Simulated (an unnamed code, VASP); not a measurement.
## GeH2: VASP beside the unnamed code

Aim: how closely do two programs agree when they are given the same cell, functional and k mesh? The cell is generated by rule, not measured, and may not be a known phase. The cell is taken from a series of runs on this material, whose earlier steps may have relaxed, scaled, displaced or heated it; both programs get it as it stands.

Method: plane waves, with VASP 6.6.1 beside it; PBEsol, in the unnamed code.

## (1) The starting structure

The structure is trigonal, space group P-3m1 (No. 164). Conventional cell: a = 3.335 Å, b = 3.335 Å, c = 5.403 Å, α = 90.00°, β = 90.00°, γ = 120.00°. Nearest to Ge lie 6 H at 2.35 Å. Nearest to H lie 3 Ge at 2.35 Å. Farther neighbours are not listed.

## (2) VASP: single point, PBEsol, pair 1

With cell and atoms fixed, the geometry can't cause a difference; cores, projectors, grids and the points listed under the comparison can.

Lines of VASP's logs that name or quote its potential files are left out.

File INCAR:

```
SYSTEM = GeH2
PREC = Accurate
ENCUT = 500
EDIFF = 1E-06
NELM = 120
ISMEAR = 0
SIGMA = 0.1
LREAL = .FALSE.
ALGO = Normal
GGA = PS
NBANDS = 14
LORBIT = 11
LWAVE = .FALSE.
LCHARG = .FALSE.
ISIF = 2
LASPH = .TRUE.
GGA_COMPAT = .FALSE.
KPAR = 2
```

File POSCAR:

```
GeH2
1.0
    3.3350000000      0.0000000000      0.0000000000
   -1.6675000000      2.8881900000      0.0000000000
    0.0000000000      0.0000000000      5.4027000000
Ge H
1 2
Direct
    0.0000000000      0.0000000000      0.0000000000
    0.3333333333      0.6666666667      0.2500000000
    0.6666666667      0.3333333333      0.7500000000
```

File KPOINTS:

```
Automatic mesh
0
Gamma
6 6 4
0 0 0
```

Potentials, in the order of the species: Ge_d and H (PBE family, release 64).

On the command line:

```
> mpirun -np 2 vasp_std
```

Numbers of over 12 decimals in the logs are rounded to 6 here.

Output:

```text
[banner, memory and clock lines left out]
running    2 mpi-ranks, on    1 nodes
 distrk:  each k-point on    1 cores,    2 groups
 distr:  one band on    1 cores,    1 groups

 POSCAR found type information on POSCAR GeH
 POSCAR found :  2 types and       3 ions
|                                                                             |
|               ----> ADVICE to this user running VASP <----                  |
|                                                                             |
|     You enforced a specific xc type in the INCAR file but a different       |
|     [... a line on the potential file left out ...]
|     I HOPE YOU KNOW WHAT YOU ARE DOING!                                     |
|                                                                             |

 LDA part: xc-table for (Slater+PW92), standard interpolation
 POSCAR, INCAR and KPOINTS ok, starting setup
 FFT: planning ... GRIDC
 FFT: planning ... GRID_SOFT
 FFT: planning ... GRID
 WAVECAR not read
 entering main loop
       N       E                     dE             d eps       ncg     rms          rms(c)
DAV:   1     0.772140937423E+02    0.77214E+02   -0.81608E+03   732   0.207E+03
DAV:   2     0.172554258695E+01   -0.75489E+02   -0.72059E+02   756   0.424E+02
DAV:   3    -0.856073874409E+01   -0.10286E+02   -0.10230E+02   804   0.967E+01
DAV:   4    -0.886265744731E+01   -0.30192E+00   -0.30188E+00   798   0.178E+01
DAV:   5    -0.886821679675E+01   -0.55593E-02   -0.55593E-02   816   0.278E+00    0.249E+00
DAV:   6    -0.865969424016E+01    0.20852E+00   -0.12497E-01   900   0.431E+00    0.895E-01
DAV:   7    -0.864804828999E+01    0.11646E-01   -0.68719E-02   714   0.136E+00    0.376E-01
DAV:   8    -0.864735211349E+01    0.69618E-03   -0.90801E-03   816   0.114E+00    0.982E-02
DAV:   9    -0.864731804004E+01    0.34073E-04   -0.79365E-04   880   0.354E-01    0.409E-02
DAV:  10    -0.864733850439E+01   -0.20464E-04   -0.14595E-04   750   0.105E-01    0.152E-02
DAV:  11    -0.864734601150E+01   -0.75071E-05   -0.89049E-06   786   0.356E-02    0.598E-03
DAV:  12    -0.864734681675E+01   -0.80524E-06   -0.40238E-06   750   0.318E-02
   1 F= -.86473468E+01 E0= -.86414310E+01  d E =-.118316E-01
```

From OUTCAR (step 2):

```text
ion  position               nearest neighbor table
   1  0.000  0.000  0.000-
   2  0.333  0.667  0.250-
   3  0.667  0.333  0.750-

  LATTYP: Found a hexagonal cell.
 ALAT       =     3.3350000000
 C/A-ratio  =     1.6200000000

 Subroutine GETGRP returns: Found 12 space group operations
 (whereof 12 operations were pure point group operations)

The static configuration has the point symmetry D_3d.

 Found     24 irreducible k-points:

   k-points           NKPTS =     24   k-points in BZ     NKDIM =     24   number of bands    NBANDS=     14

   dimension x,y,z NGX =    24 NGY =   24 NGZ =   40
   dimension x,y,z NGXF=    48 NGYF=   48 NGZF=   80

   ENCUT  =  500.0 eV  36.75 Ry    6.06 a.u.   6.08  6.08  9.85*2*pi/ulx,y,z

   NELECT =      16.0000    total number of electrons

 k-points in reciprocal lattice and weights: Automatic mesh
   0.00000000  0.00000000  0.00000000       0.007
   0.16666667 -0.00000000  0.00000000       0.042
   0.33333333  0.00000000  0.00000000       0.042
   0.50000000  0.00000000  0.00000000       0.021
   0.16666667  0.16666667  0.00000000       0.042
   0.33333333  0.16666667  0.00000000       0.083
   0.33333333  0.33333333  0.00000000       0.014
   0.00000000  0.00000000  0.25000000       0.014
   0.16666667 -0.00000000  0.25000000       0.042
[...]
0.33333333  0.16666667  0.50000000       0.083
   0.33333333  0.33333333  0.50000000       0.014

 average (electrostatic) potential at core
       1 -79.1590       2 -35.3531       3 -35.3531

 E-fermi :   0.5410

 k-point     1 :       0.0000    0.0000    0.0000
  band No.  band energies     occupation
    ...
      4     -24.6882      2.00000
      5     -24.6882      2.00000
      6     -10.1408      2.00000
      7      -3.8736      2.00000
      8       0.0372      2.00000
      9       5.4006      0.00000
     10       5.4006      0.00000
     11       6.5030      0.00000
     12       7.2425      0.00000
     13      11.4400      0.00000
    ...

 k-point     2 :       0.1667   -0.0000    0.0000
  band No.  band energies     occupation
    ...
      4     -24.6920      2.00000
      5     -24.6890      2.00000
      6      -9.6828      2.00000
      7      -3.4729      2.00000
      8      -0.0245      2.00000
      9       2.7912      0.00000
     10       4.5715      0.00000
     11       5.3303      0.00000
     12       8.0934      0.00000
     13      10.2761      0.00000
    ...

 k-point     3 :       0.3333    0.0000    0.0000
  band No.  band energies     occupation
    ...
      4     -24.6915      2.00000
      5     -24.6903      2.00000
      6      -8.3603      2.00000
      7      -2.9381      2.00000
      8      -1.5350      2.00000
      9       1.6440      0.00000
     10       3.4569      0.00000
     11       3.8677      0.00000
     12       7.3424      0.00000
     13       8.0927      0.00000
    ...

  Total       -2.5347406     -2.5347323     -3.6958650      0.0000000      0.0000000      0.0000000
  in kB      -78.0389914    -78.0387363   -113.7874157      0.0000000      0.0000000      0.0000000
  external PRESSURE =     -89.9550478 kB  Pullay stress =       0.0000000 kB

  energy-cutoff  :      500.00
  volume of cell :       52.04
      direct lattice vectors                 reciprocal lattice vectors
     3.335000000  0.000000000  0.000000000     0.299850075  0.173118805  0.000000000
    -1.667500000  2.888190000  0.000000000     0.000000000  0.346237609  0.000000000
     0.000000000  0.000000000  5.402700000     0.000000000  0.000000000  0.185092639

 POSITION                                       TOTAL-FORCE (eV/Angst)
 -----------------------------------------------------------------------------------
      0.00000      0.00000      0.00000        -0.000000      0.000000      0.000000
     -0.00000      1.92546      1.35068        -0.000000      0.000000     -1.126507
      1.66750      0.96273      4.05203         0.000000     -0.000000      1.126507
 -----------------------------------------------------------------------------------
    total drift:                               -0.000000      0.000000     -0.000000

  FREE ENERGIE OF THE ION-ELECTRON SYSTEM (eV)
  ---------------------------------------------------
  free  energy   TOTEN  =        -8.6473468167 eV

  energy  without entropy=       -8.6355152398  energy(sigma->0) =       -8.64143103

 total charge
# of ion       s       p       d       tot
------------------------------------------
    1        1.344   0.654   9.996  11.994
    2        0.409   0.004   0.000   0.413
    3        0.409   0.004   0.000   0.413
--------------------------------------------------
tot          2.162   0.662   9.996  12.821

[... 3 further parts left out ...]
```

The run ends at a pressure of -9.00 GPa, with forces up to 1.1 eV/Å.

## (3) the unnamed code: single point, PBEsol, pair 1

The unnamed code runs on its default PAW (the set named soft_2) files.

The same cell, functional, mesh and smearing now go to the unnamed code, which takes its cutoff from its data sets.

File input.yaml:

```yaml
crystal:
  lattice:
    - [3.335, 0.0, 0.0]
    - [-1.6675, 2.88819, 0.0]
    - [0.0, 0.0, 5.4027]
  atoms:
    - { symbol: Ge, position: [0.0, 0.0, 0.0] }
    - { symbol: H, position: [0.333333, 0.666667, 0.25] }
    - { symbol: H, position: [0.666667, 0.333333, 0.75] }
kpoints:
  mp_grid: { grid: [6, 6, 4] }
hamiltonian:
  xc: pbesol
scf:
  occupations: { method: gaussian, width: 0.1 }
output:
  forces: true
  stress: true
  eigenvalues: true
```

On the command line:

```
> dft run input.yaml --threads 4 --pin off --max-ram 7168MiB --backend cpu --events-out ev --progress --plain --runs-dir out
```

Output:

```text
Warning: the atoms were moved onto the symmetric positions of the space group found under crystal.symmetry.tolerance 1.0e-5 (fractional; no operation is sought that the atoms, as they stand in a round, miss by more than twice it, and no atom is moved by as much as it), and the run uses the moved positions. Before a round's move an operation carried an atom to 3.34e-6 Å from where it should land, the largest such dist [...]
Engine: dft, aarch64-unknown-linux-gnu
Pseudopotentials: kind: paw
Pseudopotential: Ge, paw, valence charge 14, recommended cutoff 420 eV (normal), Ge.paw
Pseudopotential: H, paw, valence charge 1, recommended cutoff 420 eV (normal), H.paw
Functional definition: PBEsol
  exchange = pbesol_x
  correlation = pbesol_c
Crystal: 3 atoms, lattice volume = 52.039 Å³
Basis set: ecut = 420 eV, 1039 PW (Γ), exchange–correlation on 48×48×80 points (8 copies of the dense FFT grid, shifted against one another)
Bands: 12, of which v1, the nominal top of the filled ones, is band 8 counted from 1 (7 counted from 0)
Symmetry: 12 space group operations
Space group: P-3m1 (ITA 164), of the structure as read, at distance tolerance 3.7e-5 Å
k-points: 24 of 144
Non-local potential: Ge, projectors of the file, l = 0: 2, l = 1: 2, l = 2: 3, l = 3: 1
Non-local potential: H, projectors of the file, l = 0: 2, l = 1: 1
PAW form: soft (Blöchl's): semilocal exchange-correlation on the pseudo side does not see the compensation charge
PAW frozen core: Ge, regenerated for the run's functional, and the local potential with it (the file was generated under x = pbe(κ = 0.804, μ = 0.219515), c = pbe(β = 0.066725))
PAW one-centre angular grid: Ge, 590 points (default); XC on 64 Gauss nodes
PAW one-centre angular grid: H, 110 points (default); XC on 64 Gauss nodes
Initial density: superposition of atomic densities (neutral atoms: chi_scale 0, normalization atom), corrected by the library's trained network
Initial wavefunctions: pseudopotential atomic-orbital guess
Functional: x = pbesol(κ = 0.804, μ = 0.123457), c = pbesol(β = 0.046)
SCF iter   1: F=—  HF=-4281.926134 eV  |F-HF|=—  |Δ(HF+E_count)|=         —  Δρ=9.40e-3  dr2=5.36e-2  ethr=1.77e-3  ⟨swp⟩=5.0  Hψ=1534  notcnv=0
preconditioner: auto → LDOS  [metal: Δε(μ)=0.040 eV  Ē_g=8.443 eV  σ=0.100 eV  W_gap=0.22  n_scr=8 (ndim 8)  ℏωp=12.6 eV  f_vac=0.173  D(μ)=2.33/eV (n_scr^D=22)  β→1.0]
SCF iter   2: F=—  HF=-4281.913293 eV  |F-HF|=—  |Δ(HF+E_count)|=   1.28e-2  Δρ=2.75e-3  dr2=6.17e-3  ethr=3.35e-4  ⟨swp⟩=1.6  Hψ=495  notcnv=0  defer=2
SCF iter   3: F=—  HF=-4281.912890 eV  |F-HF|=—  |Δ(HF+E_count)|=   4.03e-4  Δρ=7.75e-4  dr2=1.47e-4  ethr=3.86e-5  ⟨swp⟩=3.0  Hψ=510  notcnv=0  defer=2
SCF iter   4: F=—  HF=-4281.912765 eV  |F-HF|=—  |Δ(HF+E_count)|=   1.25e-4  Δρ=3.31e-4  dr2=5.64e-5  ethr=9.21e-7  ⟨swp⟩=2.0  Hψ=476  notcnv=0  defer=2
SCF iter   5: F=—  HF=-4281.912736 eV  |F-HF|=—  |Δ(HF+E_count)|=   2.92e-5  Δρ=1.07e-4  dr2=7.36e-6  ethr=3.52e-7  ⟨swp⟩=2.0  Hψ=459  notcnv=0  defer=2
SCF iter   6: F=—  HF=-4281.912734 eV  |F-HF|=—  |Δ(HF+E_count)|=   2.04e-6  Δρ=2.04e-5  dr2=3.23e-7  ethr=4.60e-8  ⟨swp⟩=2.0  Hψ=478  notcnv=0  defer=2
SCF iter   7: F=-4281.912734 eV  HF=-4281.912734 eV  |F-HF|=8.31e-9  |Δ(HF+E_count)|=   9.45e-8  Δρ=2.76e-6  dr2=1.24e-8  ethr=6.25e-10  ⟨swp⟩=5.3  Hψ=1328  notcnv=0
SCF 1 converged in 7 iterations: F = -4281.912734 eV  dr2 = 1.24e-8
  greatest PAW one-centre occupation: 0.998 electrons in one spin orbital (limit 2), on the Ge atom at site 0 (counted from 0), in its partial waves of l = 2
SCF converged after 7 iterations
Free energy (F): -4281.912734 eV
Harris-Foulkes:  -4281.912734 eV  (|F-HF|=8.31e-9)
Internal energy: -4281.900911 eV  (E = F + TS)
E sigma→0 (E₀):  -4281.906822 eV
Entropy (-TS):   -0.011823 eV (-3.941 meV/atom)
Fermi energy:    2.205621 eV
--- Per-component energies (eV) ---
  E_band       = -246.646150
  E_kinetic    = 128.327469
  E_local      = -3094.857328  (includes V_loc(G=0)·N_el)
  E_nonlocal   = 416.463478
  E_hartree    = 1343.997456
  E_xc         = -88.236570
  E_vxc        = -81.703884  (∫ρ·V_xc dr)
  E_paw        = -1973.676615  (= ΣΔE_a)
  E_vpaw       = -302.862958  (= ΣTr[D̂ρ^β])
  E_aug_tail   = -0.001522  (compensation charges beyond the density's cutoff)
  E_ewald      = -1014.835215
  E_core_change = 0.917936  (= ΣΔE_core)
  E_smearing   = -0.011823  (= −TS)
  E_closure    = -0.000000  (closes the sum)
  Σ components = -4281.912734   (vs F -4281.912734, Δ=0.00e0)
--- Forces (eV/Å), atoms counted from 1 ---
  atom   1  Ge    -0.00000000     0.00000000     0.00000000
  atom   2  H      0.00000000    -0.00000000    -1.12713655
  atom   3  H      0.00000000     0.00000000     1.12713655
  max |Σ_I F_I| component: 4.34e-19 eV/Å
--- Stress (GPa, compression-positive) ---
       -7.632429       0.000000      -0.000000
        0.000000      -7.632429      -0.000000
       -0.000000      -0.000000     -11.203357
  P = ⅓ Tr σ = -8.8227 GPa (-88.227 kbar)
--- Band table (eV; the first three rows and the last of 24) ---
  k-point 0: bands = [... 4 lower, -23.0794, -8.4753, -2.2085, 1.7010, 7.0654, 7.0654, 8.1674, 8.9018]
  k-point 1: bands = [... 4 lower, -23.0794, -8.4345, -2.6278, 2.6142, 7.0772, 7.0772, 7.8407, 8.9970]
  k-point 2: bands = [... 4 lower, -23.0794, -8.3919, -2.9645, 3.6637, 7.0890, 7.0890, 7.2613, 9.0989]
  k-point 23: bands = [... 4 lower, -23.0793, -4.5554, -1.6229, -1.6229, 3.0120, 3.3857, 3.3857, 11.7713]
```

It took 0.38 s on 4 threads of Arm Neoverse V2, shared host; peak memory 0.29 GiB.

The run ends at a pressure of -8.82 GPa, with forces up to 1.1 eV/Å.

## (4) Side by side

Known differences besides the potentials themselves: the cutoff is 420 eV in the unnamed code and 500 eV in VASP; the unnamed code makes its cores anew for this functional, VASP keeps those of its PBE data sets. Total energies have different zeros and are not compared.

The two programs side by side:

```csv
quantity,unnamed code,VASP,difference
pressure (GPa),-8.82,-9.00,+0.17
```

Forces (eV/Å; atoms numbered as in POSCAR):

```csv
atom,"unnamed code x, y, z","VASP x, y, z"
Ge1,"0.000, 0.000, 0.000","0.000, 0.000, 0.000"
H2,"0.000, 0.000, -1.127","0.000, 0.000, -1.127"
H3,"0.000, 0.000, 1.127","0.000, 0.000, 1.127"
```

The forces differ by 0.3 meV/Å r.m.s., which is 0.1 % of the r.m.s. force of 0.531 eV/Å (both taken over all components).

## (5) the unnamed code: single point, PBEsol, pair 2

With cell and atoms fixed, the geometry can't cause a difference; cores, projectors, grids and the points listed under the comparison can. The cell compared in this pair holds 26.64 Å³, against 52.04 Å³ for the pair before.

The cell is taken from a series of runs on this material, whose earlier steps may have relaxed, scaled, displaced or heated it; both programs get it as it stands.

File input.yaml:

```yaml
crystal:
  lattice:
    - [3.2636993612, 0.0, 0.0]
    - [-1.6318496806, 2.8264465571, 0.0]
    - [0.0, 0.0, 2.887496109]
  atoms:
    - { symbol: Ge, position: [0.0007856402, 0.0003928201, 0.0] }
    - { symbol: H, position: [0.3050292425, 0.6525146213, 0.2221277422] }
    - { symbol: H, position: [0.6383625759, 0.3191812879, 0.7778722578] }
kpoints:
  mp_grid: { grid: [12, 12, 16] }
hamiltonian:
  xc: pbesol
scf:
  occupations: { method: methfessel_paxton, width: 0.15 }
output:
  forces: true
  stress: true
  eigenvalues: true
```

Output:

```text
[...]
Crystal: 3 atoms, lattice volume = 26.636 Å³
Basis set: ecut = 420 eV, 525 PW (Γ), exchange–correlation on 48×48×40 points (8 copies of the dense FFT grid, shifted against one another)
Bands: 12, of which v1, the nominal top of the filled ones, is band 8 counted from 1 (7 counted from 0)
Symmetry: 2 space group operations
[...]
k-points: 632 of 2304 (time reversal used)
[...]
--- Band table (eV; the first three rows and the last of 632) ---
  k-point 0: bands = [... 4 lower, -16.6300, -5.3510, 7.9835, 11.8423, 12.0968, 12.4657, 15.1814, 16.3473]
  k-point 1: bands = [... 4 lower, -16.6315, -5.2881, 7.7386, 11.8911, 12.1552, 12.5086, 14.3029, 17.3098]
  k-point 2: bands = [... 4 lower, -16.6357, -5.1000, 7.0277, 12.0308, 12.3276, 12.6239, 13.5276, 17.4942]
  k-point 631: bands = [... 4 lower, -16.5908, 1.4887, 2.1701, 5.4367, 6.4979, 11.5367, 13.7054, 14.7980]
[key lines of the parts left out:]
SCF converged after 5 iterations
Free energy (F): -4283.296273 eV
Fermi energy:    7.954320 eV
P = ⅓ Tr σ = 0.2483 GPa (2.483 kbar)
```

Run time: 3 s. Hardware: 4 threads of Arm Neoverse V2, shared host; peak memory 0.52 GiB.

The run ends at a pressure of 0.25 GPa, with forces up to 0.15 eV/Å.

## (6) VASP: single point, PBEsol, pair 2

The same cell, functional, mesh and smearing now go to VASP, with its own data sets.

Edit INCAR of step 2 so:

```diff
@@ -5,4 +5,4 @@
 NELM = 120
-ISMEAR = 0
-SIGMA = 0.1
+ISMEAR = 1
+SIGMA = 0.15
 LREAL = .FALSE.
```

File POSCAR:

```
GeH2
1.0
    3.2636993612      0.0000000000      0.0000000000
   -1.6318496806      2.8264465571      0.0000000000
    0.0000000000      0.0000000000      2.8874961090
Ge H
1 2
Direct
    0.0007856402      0.0003928201      0.0000000000
    0.3050292425      0.6525146212      0.2221277422
    0.6383625759      0.3191812880      0.7778722578
```

File KPOINTS:

```
Automatic mesh
0
Gamma
12 12 16
0 0 0
```

On the command line:

```
> mpirun -np 2 vasp_std
```

Output:

```text
[banner, memory and clock lines left out]
running    2 mpi-ranks, on    1 nodes
[...]
[... a notice as in an earlier step ...]

 LDA part: xc-table for (Slater+PW92), standard interpolation
 POSCAR, INCAR and KPOINTS ok, starting setup
[...]
entering main loop
       N       E                     dE             d eps       ncg     rms          rms(c)
DAV:   1     0.711023863776E+02    0.71102E+02   -0.77392E+03 19274   0.275E+03
DAV:   2    -0.259380965957E+01   -0.73696E+02   -0.69739E+02 19094   0.446E+02
DAV:   3    -0.101455661118E+02   -0.75518E+01   -0.75074E+01 21068   0.813E+01
DAV:   4    -0.102719430333E+02   -0.12638E+00   -0.12636E+00 20654   0.112E+01
[...]
DAV:   9    -0.100273458441E+02    0.19061E-03   -0.68631E-04 25816   0.565E-01    0.464E-02
DAV:  10    -0.100273510542E+02   -0.52101E-05   -0.78500E-05 22022   0.107E-01    0.172E-02
DAV:  11    -0.100273510650E+02   -0.10794E-07   -0.35033E-06 21104   0.176E-02
   1 F= -.10027351E+02 E0= -.10027406E+02  d E =0.164275E-03
```

Hardware: 2 MPI ranks of AMD EPYC 9R45 (Zen 5), shared host.

OUTCAR, selected parts (step 6):

```text
  Total       -0.0218196     -0.0486210     -0.0894626      0.0232107      0.0042098      0.0072915
  in kB       -1.3124575     -2.9245692     -5.3812101      1.3961297      0.2532186      0.4385845
  external PRESSURE =      -3.2060790 kB  Pullay stress =       0.0000000 kB

 POSITION                                       TOTAL-FORCE (eV/Angst)
 -----------------------------------------------------------------------------------
      0.00192      0.00111      0.00000         0.127582      0.073659      0.001162
     -0.06928      1.84430      0.64139        -0.071548     -0.041309      0.001958
      1.56257      0.90215      2.24610        -0.056033     -0.032351     -0.003120
 -----------------------------------------------------------------------------------
    total drift:                                0.000225      0.000130      0.000006

  FREE ENERGIE OF THE ION-ELECTRON SYSTEM (eV)
  ---------------------------------------------------
  free  energy   TOTEN  =       -10.0273510650 eV

  energy  without entropy=      -10.0275153397  energy(sigma->0) =      -10.02740582

[... 3 further parts left out ...]
[key lines of the parts left out:]
E-fermi :   4.7159
```

The run ends at a pressure of -0.32 GPa, with forces up to 0.15 eV/Å.

[end of part 1 of 2]

[Lines on the potential files, build, host, timing and source positions are cut from VASP's logs without a mark.]

[Logs are printed without paths, hosts, clocks, repeated set-up lines and the standing remarks that a program may print on its own settings, such as how far it seeks lower states.]

[Hosts, paths, dates, database ids (printed as entryN), source tags and the programs' standing remarks are cut or masked in the printed files.]

[VASP runs that did not converge can be left out without a line of their own.]
